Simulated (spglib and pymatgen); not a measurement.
TmAlPd in Pnma

Space group Pnma (No. 62); a = 6.7949 Å, b = 4.3835 Å, c = 7.6980 Å, α = β = γ = 90.00°

```
atom  site  symmetry       x       y       z
----  ----  --------  ------  ------  ------
Tm      4c       .m.  0.0321  0.2500  0.3204
Al      4c       .m.  0.1429  0.2500  0.9391
Pd      4c       .m.  0.2306  0.7500  0.1204
```

Problem. Do the factor-group analysis of the Γ-point phonons.

Solution. Point group mmm, 12 atoms in the primitive cell, 36 modes. Γ = 6Ag + 3B1g + 6B2g + 3B3g + 3Au + 6B1u + 3B2u + 6B3u. Acoustic: B1u + B2u + B3u. IR active: 5B1u + 2B2u + 5B3u. Raman active: 6Ag + 3B1g + 6B2g + 3B3g. Silent: 3Au. (Labels as in phonopy's character tables, standard setting.)

Structure: Materials Project mp-1095667, relaxed with DFT. (spglib and pymatgen; tolerance 0.01 Å.)
